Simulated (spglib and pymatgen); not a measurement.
Simulated powder pattern, Cu Kα, λ = 1.54184 Å (kinematic, ideal powder, no thermal factors, no anomalous dispersion; the 14 strongest lines at most, above 1 %, up to 2θ = 90°):

```
2θ (°)  I/Imax (%)
------  ----------
17.82          100
27.69           24
28.67           30
31.70           29
32.28           55
37.11           33
43.26           11
43.70           19
45.87           40
46.29           19
54.99           11
57.20           20
75.60          8.8
85.52           13
```

Task: Which structure gives this pattern?
A) LiSmS2, I4₁/amd, origin choice 1 (No. 141), a = b = 5.5471 Å, c = 11.2894 Å, α = β = γ = 90.00°
B) Sm3DyS4, Pmmm (No. 47), a = 3.9702 Å, b = 5.6287 Å, c = 7.9637 Å, α = β = γ = 90.00°
C) Sm2HfS5, Pnma (No. 62), a = 11.5613 Å, b = 7.8862 Å, c = 7.3281 Å, α = β = γ = 90.00°
D) LiNdS2, R-3m, hexagonal axes (No. 166), a = b = 4.0573 Å, c = 18.5685 Å, α = β = 90.00°, γ = 120.00°

Result: A, LiSmS2, I4₁/amd, origin choice 1 (No. 141), a = b = 5.5471 Å, c = 11.2894 Å, α = β = γ = 90.00°

Other candidates: LiNdS2, DFT-relaxed, Materials Project mp-1222303; Sm3DyS4, DFT-relaxed, Materials Project mp-1219136; Sm2HfS5, DFT-relaxed, Materials Project mp-1202520.

Structure: Materials Project mp-34477, relaxed with DFT. Worked out with spglib and pymatgen to 0.01 Å.
